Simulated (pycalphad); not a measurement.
CALPHAD calculation (pycalphad, COST 507 light-alloy database (1999)), 1 atm. No gas phase is included, though pure Mg would boil below 1377 °C. The database dates from 1999; later assessments differ in places, in temperatures and in the compounds included. Not assessed as a whole: an extrapolation from subsystems, which can miss ternary compounds. Diffusion is slow at the low end, where real alloys seldom reach equilibrium.

How does the equilibrium phase assembly of Al-0.7114Cr-1.927Cu-11.11Mg (wt.%) change on cooling from 1377 °C to 77 °C?


```csv
T (°C),phases above,phases below
791.5,LIQUID,AL11CR2 + LIQUID
661.3,AL11CR2 + LIQUID,AL11CR2 + AL13CR2 + LIQUID
660.9,AL11CR2 + AL13CR2 + LIQUID,AL13CR2 + LIQUID
595.9,AL13CR2 + LIQUID,AL13CR2 + FCC_A1 + LIQUID
469.9,AL13CR2 + FCC_A1 + LIQUID,AL13CR2 + FCC_A1 + LIQUID + TAU
469.8,AL13CR2 + FCC_A1 + LIQUID + TAU,AL13CR2 + FCC_A1 + TAU
263.0,AL13CR2 + FCC_A1 + TAU,AL13CR2 + ALMG_BETA + FCC_A1 + TAU
```
Changes were sought between steps of 25 K, so a narrower field can be missed.

Database names, with the compositions (at.%) that they take in these runs: AL11CR2: Al 85 Cr 15; AL13CR2: Al 87 Cr 13; TAU: Al 53-57 Mg 40 Cu 4-8; ALMG_BETA: Al 61 Mg 39. FCC_A1 is fcc.
